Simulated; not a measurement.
Reaction (SMILES): CCC=[OH+] -> C[C@H]1C[OH+]1
Structures are relaxed separately at B3LYP-D3(BJ)/def2-TZVP, one conformer each, not searched for the lowest.

Quantity: isomerisation energy (electronic energy difference), in kcal/mol. Valence correlation only, unless marked. Spin-orbit coupling is left out. No relativistic terms. CBS(X,Y): correlation extrapolated as X^-3; Hartree-Fock from the larger set. [CCSD(T)-MP2]/basis is that difference in the basis named.

| level | program | isomerisation energy (kcal/mol) |
|---|---|---|
| HF/STO-3G | unnamed code | 8.1 |
| PBE0/STO-3G | unnamed code | 4.8 |
| PBE0/def2-SVP | unnamed code | 22.1 |
| BHLYP-D3(BJ)/def2-TZVPD | unnamed code + dftd3 | 22.6 |
| HSE06/def2-TZVPD | unnamed code | 20.5 |
| MP2/STO-3G | unnamed code | 7.8 |
| MP2/6-31G | unnamed code | 19.3 |

Problem. Estimate the value at RI-MP2/CBS(cc-pVTZ,cc-pVQZ)+[CCSD(T)-MP2]/cc-pVTZ as computed with an electronic-structure code.

Solution. 19.7 kcal/mol, so MP2/6-31G differs from it by -0.4 kcal/mol.
